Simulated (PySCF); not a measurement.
Gas-phase reaction: 4 In(CH₃)₃ → 4 InH₃ + 3 C₄H₈ (cyclic)

Method: PySCF energies plus ideal-gas RRHO corrections (1 bar). † marks an energy on the PBE0/def2-TZVP geometry and frequencies. MP2 freezes the core. All species are closed-shell singlets. B3LYP is the form with VWN-RPA correlation. In: scalar-relativistic def2 core potential, no spin-orbit coupling. InH₃: computed as isolated molecules; such fragments, hydroxides, amides, oligomers or adducts are transient or little studied in the gas. MP2 isn't extrapolated to the basis-set limit.

```
level               ΔH°(298 K), kJ
------------------  --------------
B3LYP/def2-TZVP†               [?]
HF/def2-TZVP†                  416
M06-2X/def2-TZVP†              [?]
MP2/def2-SVP†                  470
ωB97M-V/def2-TZVP†             [?]
ωB97X-V/def2-TZVP†             504
```

Question: Fill in the missing entries.

Answer: 
- B3LYP/def2-TZVP†, ΔH°(298 K), kJ: 533
- M06-2X/def2-TZVP†, ΔH°(298 K), kJ: 603
- ωB97M-V/def2-TZVP†, ΔH°(298 K), kJ: 525
